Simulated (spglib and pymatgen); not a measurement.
Sr₂HoCu₃(PbO₄)₂ in P4/mmm

Space group P4/mmm (No. 123); a = b = 3.8290 Å, c = 15.9915 Å, α = β = γ = 90.00°

```
atom  site  symmetry       x       y       z
----  ----  --------  ------  ------  ------
Sr      2g       4mm  0.0000  0.0000  0.2207
Ho      1a     4/mmm  0.0000  0.0000  0.0000
Cu      1b     4/mmm  0.0000  0.0000  0.5000
Cu      2h       4mm  0.5000  0.5000  0.1033
Pb      2h       4mm  0.5000  0.5000  0.3875
O       4i      2mm.  0.0000  0.5000  0.0904
O       2g       4mm  0.0000  0.0000  0.3835
O       2h       4mm  0.5000  0.5000  0.2507
```

In the conventional cell, repeated periodically, the Pb atom at (0.5000, 0.5000, 0.3875) of the first cell is removed; no atom relaxes.

Which space group has the crystal after this change?

Tetragonal, point group 4mm (order 8, from 16), Pearson symbol tP15. Sites in one of the equivalent settings:

Space group P4mm (No. 99); a = 3.8290 Å, b = 3.8290 Å, c = 15.9915 Å, α = 90.00°, β = 90.00°, γ = 90.00°

| atom | site | symmetry | x | y | z |
|---|---|---|---|---|---|
| Sr | 1a | 4mm | 0.0000 | 0.0000 | 0.7793 |
| Sr | 1a | 4mm | 0.0000 | 0.0000 | 0.2207 |
| Ho | 1a | 4mm | 0.0000 | 0.0000 | 0.0000 |
| Cu | 1a | 4mm | 0.0000 | 0.0000 | 0.5000 |
| Cu | 1b | 4mm | 0.5000 | 0.5000 | 0.8967 |
| Cu | 1b | 4mm | 0.5000 | 0.5000 | 0.1033 |
| Pb | 1b | 4mm | 0.5000 | 0.5000 | 0.6125 |
| O | 2c | 2mm. | 0.0000 | 0.5000 | 0.9096 |
| O | 2c | 2mm. | 0.0000 | 0.5000 | 0.0904 |
| O | 1a | 4mm | 0.0000 | 0.0000 | 0.3835 |
| O | 1a | 4mm | 0.0000 | 0.0000 | 0.6165 |
| O | 1b | 4mm | 0.5000 | 0.5000 | 0.7493 |
| O | 1b | 4mm | 0.5000 | 0.5000 | 0.2507 |

The structure is the DFT-relaxed one (GGA, GGA+U or r2SCAN) of Materials Project entry mp-14824. (spglib and pymatgen; tolerance 0.01 Å.)
